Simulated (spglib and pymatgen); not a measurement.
Simulated powder pattern, Fe Kα, λ = 1.93735 Å (kinematic, ideal powder, no thermal factors, no anomalous dispersion; the 14 strongest lines at most, above 1 %, up to 2θ = 90°):

| 2θ (°) | I/Imax (%) |
|---|---|
| 26.74 | 2.7 |
| 32.89 | 100 |
| 42.88 | 4.3 |
| 47.17 | 3.2 |
| 55.05 | 45 |
| 55.10 | 24 |
| 58.65 | 1.3 |
| 65.59 | 13 |
| 65.68 | 28 |
| 75.41 | 1.7 |
| 81.54 | 3.1 |
| 81.71 | 8.0 |
| 84.70 | 2.0 |
| 87.70 | 1.6 |

### Question
Which structure gives this pattern?
(A) Cd2GaCuSe4, I-42m (No. 121), a = b = 5.9234 Å, c = 11.8668 Å, α = β = γ = 90.00°
(B) Cd2GaCuTe4, I-42m (No. 121), a = b = 6.3389 Å, c = 12.7126 Å, α = β = γ = 90.00°
(C) Zn2GaCuSe4, I-42m (No. 121), a = b = 5.7066 Å, c = 11.3642 Å, α = β = γ = 90.00°
(D) CdGa2(SeS)2, C2 (No. 5), a = 8.0624 Å, b = 10.6353 Å, c = 5.7348 Å, α = γ = 90.00°, β = 133.63°

### Answer
A, Cd2GaCuSe4, I-42m (No. 121), a = b = 5.9234 Å, c = 11.8668 Å, α = β = γ = 90.00°

Other candidates: Cd2GaCuTe4, DFT-relaxed, Materials Project mp-1227008; CdGa2(SeS)2, DFT-relaxed, Materials Project mp-1226810; Zn2GaCuSe4, DFT-relaxed, Materials Project mp-1215542.

Coordinates from mp-1227001 of the Materials Project (computed, not measured). By spglib and pymatgen, symprec 0.01 Å.
